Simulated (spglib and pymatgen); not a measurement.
Ba$_{2}$YTlCu$_{2}$O$_{7}$ structure problem

Space group P4/mmm (No. 123); a = b = 3.878 Å, c = 12.810 Å, α = β = γ = 90.00°

| atom | site | symmetry | x | y | z |
|---|---|---|---|---|---|
| Ba | 2h | 4mm | 0.5000 | 0.5000 | 0.2068 |
| Y | 1d | 4/mmm | 0.5000 | 0.5000 | 0.5000 |
| Tl | 1a | 4/mmm | 0.0000 | 0.0000 | 0.0000 |
| Cu | 2g | 4mm | 0.0000 | 0.0000 | 0.3748 |
| O | 2g | 4mm | 0.0000 | 0.0000 | 0.1646 |
| O | 4i | 2mm. | 0.0000 | 0.5000 | 0.3876 |
| O | 1c | 4/mmm | 0.5000 | 0.5000 | 0.0000 |

Task: Compute the powder pattern for Fe Kα radiation (λ = 1.93735 Å).

Result: Simulated powder pattern, Fe Kα, λ = 1.93735 Å (kinematic, ideal powder, no thermal factors, no anomalous dispersion; the 30 strongest lines at most, above 1 %, up to 2θ = 90°):

```json
[
 {"2θ (°)": "8.67", "d (Å)": "12.810", "I/Imax (%)": "8.8", "hkl": "(001)"},
 {"2θ (°)": "17.40", "d (Å)": "6.405", "I/Imax (%)": "3.6", "hkl": "(002)"},
 {"2θ (°)": "30.25", "d (Å)": "3.712", "I/Imax (%)": "10", "hkl": "(101)"},
 {"2θ (°)": "33.95", "d (Å)": "3.318", "I/Imax (%)": "48", "hkl": "(102)"},
 {"2θ (°)": "35.21", "d (Å)": "3.203", "I/Imax (%)": "5.1", "hkl": "(004)"},
 {"2θ (°)": "39.44", "d (Å)": "2.871", "I/Imax (%)": "100", "hkl": "(103)"},
 {"2θ (°)": "41.37", "d (Å)": "2.742", "I/Imax (%)": "72", "hkl": "(110)"},
 {"2θ (°)": "42.35", "d (Å)": "2.682", "I/Imax (%)": "8.5", "hkl": "(111)"},
 {"2θ (°)": "44.43", "d (Å)": "2.562", "I/Imax (%)": "20", "hkl": "(005)"},
 {"2θ (°)": "46.19", "d (Å)": "2.469", "I/Imax (%)": "7.7", "hkl": "(104)"},
 {"2θ (°)": "53.89", "d (Å)": "2.138", "I/Imax (%)": "2.6", "hkl": "(105)"},
 {"2θ (°)": "53.96", "d (Å)": "2.135", "I/Imax (%)": "4.0", "hkl": "(006)"},
 {"2θ (°)": "55.43", "d (Å)": "2.083", "I/Imax (%)": "16", "hkl": "(114)"},
 {"2θ (°)": "59.94", "d (Å)": "1.939", "I/Imax (%)": "35", "hkl": "(200)"},
 {"2θ (°)": "62.32", "d (Å)": "1.872", "I/Imax (%)": "19", "hkl": "(115)"},
 {"2θ (°)": "68.61", "d (Å)": "1.719", "I/Imax (%)": "2.6", "hkl": "(211)"},
 {"2θ (°)": "70.20", "d (Å)": "1.685", "I/Imax (%)": "10", "hkl": "(116)"},
 {"2θ (°)": "70.71", "d (Å)": "1.674", "I/Imax (%)": "13", "hkl": "(212)"},
 {"2θ (°)": "71.46", "d (Å)": "1.659", "I/Imax (%)": "3.5", "hkl": "(204)"},
 {"2θ (°)": "71.65", "d (Å)": "1.655", "I/Imax (%)": "13", "hkl": "(107)"},
 {"2θ (°)": "74.14", "d (Å)": "1.607", "I/Imax (%)": "35", "hkl": "(213)"},
 {"2θ (°)": "74.45", "d (Å)": "1.601", "I/Imax (%)": "1.6", "hkl": "(008)"},
 {"2θ (°)": "77.58", "d (Å)": "1.546", "I/Imax (%)": "16", "hkl": "(205)"},
 {"2θ (°)": "78.86", "d (Å)": "1.525", "I/Imax (%)": "2.8", "hkl": "(214)"},
 {"2θ (°)": "79.04", "d (Å)": "1.522", "I/Imax (%)": "1.7", "hkl": "(117)"},
 {"2θ (°)": "81.76", "d (Å)": "1.480", "I/Imax (%)": "6.7", "hkl": "(108)"},
 {"2θ (°)": "84.82", "d (Å)": "1.436", "I/Imax (%)": "1.6", "hkl": "(215)"},
 {"2θ (°)": "84.88", "d (Å)": "1.435", "I/Imax (%)": "4.8", "hkl": "(206)"},
 {"2θ (°)": "88.94", "d (Å)": "1.383", "I/Imax (%)": "2.4", "hkl": "(118)"},
 {"2θ (°)": "89.90", "d (Å)": "1.371", "I/Imax (%)": "12", "hkl": "(220)"}
]
```

Structure: Materials Project mp-654374, relaxed with DFT. By spglib and pymatgen, symprec 0.01 Å.
